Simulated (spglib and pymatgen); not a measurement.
```cif
data_Hf4Zn2
_chemical_formula_sum 'Hf4 Zn2'
_space_group_name_H-M_alt 'I4/mmm'
_space_group_IT_number 139
_space_group_name_Hall '-I 4 2'
_cell_length_a 3.22446
_cell_length_b 3.22446
_cell_length_c 11.20331
_cell_angle_alpha 90.000
_cell_angle_beta 90.000
_cell_angle_gamma 90.000
loop_
_atom_site_label
_atom_site_type_symbol
_atom_site_symmetry_multiplicity
_atom_site_Wyckoff_symbol
_atom_site_fract_x
_atom_site_fract_y
_atom_site_fract_z
_atom_site_occupancy
Hf1 Hf 4 e 0.00000 0.00000 0.34136 1
Zn1 Zn 2 a 0.00000 0.00000 0.00000 1
```

Question: Do the factor-group analysis of the Γ-point phonons.

Answer: Point group 4/mmm, 3 atoms in the primitive cell, 9 modes. Γ = A1g + Eg + 2A2u + 2Eu. Acoustic: A2u + Eu. IR active: A2u + Eu. Raman active: A1g + Eg. Silent: none. (Labels as in phonopy's character tables, standard setting.)

The structure is the DFT-relaxed one (GGA, GGA+U or r2SCAN) of Materials Project entry mp-1014231. By spglib and pymatgen, symprec 0.01 Å.
